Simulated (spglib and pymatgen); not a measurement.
Er2HfS5 in Pnma

Space group Pnma (No. 62); a = 11.5174 Å, b = 7.6794 Å, c = 7.2137 Å, α = β = γ = 90.00°

```tsv
atom	site	symmetry	x	y	z
Er	8d	1	0.1785	0.0028	0.9762
Hf	4c	.m.	0.0058	0.7500	0.4246
S	8d	1	0.0954	0.0363	0.3385
S	4c	.m.	0.3189	0.2500	0.1679
S	4c	.m.	0.0028	0.7500	0.0524
S	4c	.m.	0.2075	0.2500	0.6888
```

List all atoms of the conventional cell.

32 atoms, in fractional coordinates:

```
atom       x       y       z
----  ------  ------  ------
Er    0.1785  0.0028  0.9762
Er    0.1785  0.4972  0.9762
Er    0.3215  0.5028  0.4762
Er    0.3215  0.9972  0.4762
Er    0.6785  0.0028  0.5238
Er    0.6785  0.4972  0.5238
Er    0.8215  0.5028  0.0238
Er    0.8215  0.9972  0.0238
Hf    0.0058  0.7500  0.4246
Hf    0.4942  0.2500  0.9246
Hf    0.5058  0.7500  0.0754
Hf    0.9942  0.2500  0.5754
S     0.0954  0.0363  0.3385
S     0.0954  0.4637  0.3385
S     0.4046  0.5363  0.8385
S     0.4046  0.9637  0.8385
S     0.5954  0.0363  0.1615
S     0.5954  0.4637  0.1615
S     0.9046  0.5363  0.6615
S     0.9046  0.9637  0.6615
S     0.1811  0.7500  0.6679
S     0.3189  0.2500  0.1679
S     0.6811  0.7500  0.8321
S     0.8189  0.2500  0.3321
S     0.0028  0.7500  0.0524
S     0.4972  0.2500  0.5524
S     0.5028  0.7500  0.4476
S     0.9972  0.2500  0.9476
S     0.2075  0.2500  0.6888
S     0.2925  0.7500  0.1888
S     0.7075  0.2500  0.8112
S     0.7925  0.7500  0.3112
```

Coordinates from mp-1200853 of the Materials Project (computed, not measured). (spglib and pymatgen; tolerance 0.01 Å.)
